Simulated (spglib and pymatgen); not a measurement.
## TiPt3 in P-3m1

Space group P-3m1 (No. 164); a = b = 5.5511 Å, c = 15.8569 Å, α = β = 90.00°, γ = 120.00°

```tsv
atom	site	symmetry	x	y	z
Ti	2c	3m.	0.0000	0.0000	0.2802
Ti	2d	3m.	0.3333	0.6667	0.1437
Ti	2d	3m.	0.6667	0.3333	0.4300
Ti	1a	-3m.	0.0000	0.0000	0.0000
Pt	6i	.m.	0.1668	0.3336	0.4290
Pt	6i	.m.	0.3334	0.1667	0.1430
Pt	6i	.m.	0.0007	0.5004	0.2867
Pt	3e	.2/m.	0.0000	0.5000	0.0000
```

In the conventional cell, repeated periodically, the Pt atom at (0.0000, 0.5000, 0.0000) of the first cell is replaced by Sc; no atom relaxes.

Problem. Which space group has the crystal after this change?

Solution. Monoclinic, point group 2/m (order 4, from 12), Pearson symbol mS56. Geometry alone; nothing is said of energy. Sites in one of the equivalent settings:

Space group C2/m (No. 12); a = 9.615 Å, b = 5.551 Å, c = 15.857 Å, α = β = γ = 90.00°

```json
[
 {"atom": "Ti", "site": "4i", "symmetry": "m", "x": "0.0000", "y": "0.0000", "z": "0.2802"},
 {"atom": "Ti", "site": "4i", "symmetry": "m", "x": "0.1667", "y": "0.5000", "z": "0.1437"},
 {"atom": "Ti", "site": "4i", "symmetry": "m", "x": "0.3333", "y": "0.0000", "z": "0.4300"},
 {"atom": "Ti", "site": "2a", "symmetry": "2/m", "x": "0.0000", "y": "0.0000", "z": "0.0000"},
 {"atom": "Pt", "site": "8j", "symmetry": "1", "x": "0.0834", "y": "0.2502", "z": "0.4290"},
 {"atom": "Pt", "site": "4i", "symmetry": "m", "x": "0.1668", "y": "0.0000", "z": "0.5710"},
 {"atom": "Pt", "site": "8j", "symmetry": "1", "x": "0.4167", "y": "0.2500", "z": "0.1430"},
 {"atom": "Pt", "site": "4i", "symmetry": "m", "x": "0.1667", "y": "0.0000", "z": "0.1430"},
 {"atom": "Pt", "site": "8j", "symmetry": "1", "x": "0.2498", "y": "0.2505", "z": "0.2867"},
 {"atom": "Pt", "site": "4i", "symmetry": "m", "x": "0.0004", "y": "0.5000", "z": "0.2867"},
 {"atom": "Pt", "site": "4e", "symmetry": "-1", "x": "0.2500", "y": "0.2500", "z": "0.0000"},
 {"atom": "Sc", "site": "2b", "symmetry": "2/m", "x": "0.0000", "y": "0.5000", "z": "0.0000"}
]
```

Structure: Materials Project mp-569708, relaxed with DFT. Analysis: spglib and pymatgen, 0.01 Å.
